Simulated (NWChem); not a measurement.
```tsv
	SMILES	formula	geometry optimised at
A	C([SiH](F)F)O	CH4F2OSi	PBE0/def2-SVP
B	C[S][Be][O][SiH3]	CH6BeOSSi	PBE0/def2-SVP
C	O=C1OC([SiH3])O1	C2H4O3Si	PBE0/def2-SVP
D	C(=O)[C@@H]([SiH3])F	C2H5FOSi	PBE0/def2-SVP
```

### Question
Rank by dipole moment, lowest first, as NWChem gives it at PBE/6-31+G*. Flexible species stand in one conformer each, which need not be the lowest.

### Answer
D (1.32 D), B (1.62 D), A (2.98 D), C (4.06 D)
